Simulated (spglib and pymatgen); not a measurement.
```cif
data_Ni2O4Rb4
_chemical_formula_sum 'Rb4 Ni2 O4'
_space_group_name_H-M_alt 'I4/mmm'
_space_group_IT_number 139
_space_group_name_Hall '-I 4 2'
_cell_length_a 4.15488
_cell_length_b 4.15488
_cell_length_c 13.09849
_cell_angle_alpha 90.000
_cell_angle_beta 90.000
_cell_angle_gamma 90.000
loop_
_atom_site_label
_atom_site_type_symbol
_atom_site_symmetry_multiplicity
_atom_site_Wyckoff_symbol
_atom_site_fract_x
_atom_site_fract_y
_atom_site_fract_z
_atom_site_occupancy
Rb1 Rb 4 e 0.00000 0.00000 0.34805 1
Ni1 Ni 2 a 0.00000 0.00000 0.00000 1
O1 O 4 e 0.00000 0.00000 0.12899 1
```

Question: List the strongest reflections for neutron radiation (λ = 1.5401 Å).

Answer: Simulated powder pattern, neutron, λ = 1.5401 Å (kinematic, ideal powder, no thermal factors, coherent scattering alone; the 30 strongest lines at most, above 1 %, up to 2θ = 90°):

```json
[
 {"2θ (°)": "13.50", "d (Å)": "6.549", "I/Imax (%)": "4.6", "hkl": "(002)"},
 {"2θ (°)": "22.42", "d (Å)": "3.960", "I/Imax (%)": "28", "hkl": "(101)"},
 {"2θ (°)": "27.20", "d (Å)": "3.275", "I/Imax (%)": "7.2", "hkl": "(004)"},
 {"2θ (°)": "29.65", "d (Å)": "3.010", "I/Imax (%)": "37", "hkl": "(103)"},
 {"2θ (°)": "30.39", "d (Å)": "2.938", "I/Imax (%)": "100", "hkl": "(110)"},
 {"2θ (°)": "41.24", "d (Å)": "2.187", "I/Imax (%)": "13", "hkl": "(114)"},
 {"2θ (°)": "41.31", "d (Å)": "2.183", "I/Imax (%)": "13", "hkl": "(006)"},
 {"2θ (°)": "43.51", "d (Å)": "2.077", "I/Imax (%)": "52", "hkl": "(200)"},
 {"2θ (°)": "49.49", "d (Å)": "1.840", "I/Imax (%)": "13", "hkl": "(211)"},
 {"2θ (°)": "52.08", "d (Å)": "1.754", "I/Imax (%)": "8.9", "hkl": "(204)"},
 {"2θ (°)": "52.14", "d (Å)": "1.752", "I/Imax (%)": "34", "hkl": "(116)"},
 {"2θ (°)": "53.54", "d (Å)": "1.710", "I/Imax (%)": "26", "hkl": "(213)"},
 {"2θ (°)": "56.11", "d (Å)": "1.637", "I/Imax (%)": "8.0", "hkl": "(008)"},
 {"2θ (°)": "61.55", "d (Å)": "1.505", "I/Imax (%)": "26", "hkl": "(206)"},
 {"2θ (°)": "63.23", "d (Å)": "1.469", "I/Imax (%)": "28", "hkl": "(220)"},
 {"2θ (°)": "65.15", "d (Å)": "1.430", "I/Imax (%)": "25", "hkl": "(118)"},
 {"2θ (°)": "67.99", "d (Å)": "1.377", "I/Imax (%)": "4.0", "hkl": "(301)"},
 {"2θ (°)": "68.20", "d (Å)": "1.374", "I/Imax (%)": "26", "hkl": "(109)"},
 {"2θ (°)": "70.13", "d (Å)": "1.340", "I/Imax (%)": "5.7", "hkl": "(224)"},
 {"2θ (°)": "71.37", "d (Å)": "1.320", "I/Imax (%)": "8.4", "hkl": "(303)"},
 {"2θ (°)": "71.47", "d (Å)": "1.318", "I/Imax (%)": "3.4", "hkl": "(217)"},
 {"2θ (°)": "71.76", "d (Å)": "1.314", "I/Imax (%)": "48", "hkl": "(310)"},
 {"2θ (°)": "73.57", "d (Å)": "1.286", "I/Imax (%)": "22", "hkl": "(208)"},
 {"2θ (°)": "78.32", "d (Å)": "1.219", "I/Imax (%)": "10.0", "hkl": "(314)"},
 {"2θ (°)": "78.37", "d (Å)": "1.219", "I/Imax (%)": "19", "hkl": "(226)"},
 {"2θ (°)": "84.26", "d (Å)": "1.148", "I/Imax (%)": "6.2", "hkl": "(321)"},
 {"2θ (°)": "84.46", "d (Å)": "1.146", "I/Imax (%)": "41", "hkl": "(219)"},
 {"2θ (°)": "86.32", "d (Å)": "1.126", "I/Imax (%)": "35", "hkl": "(316)"},
 {"2θ (°)": "87.44", "d (Å)": "1.114", "I/Imax (%)": "14", "hkl": "(323)"},
 {"2θ (°)": "89.54", "d (Å)": "1.093", "I/Imax (%)": "18", "hkl": "(228)"}
]
```

Structure: Materials Project mp-19167, relaxed with DFT. Worked out with spglib and pymatgen to 0.01 Å.
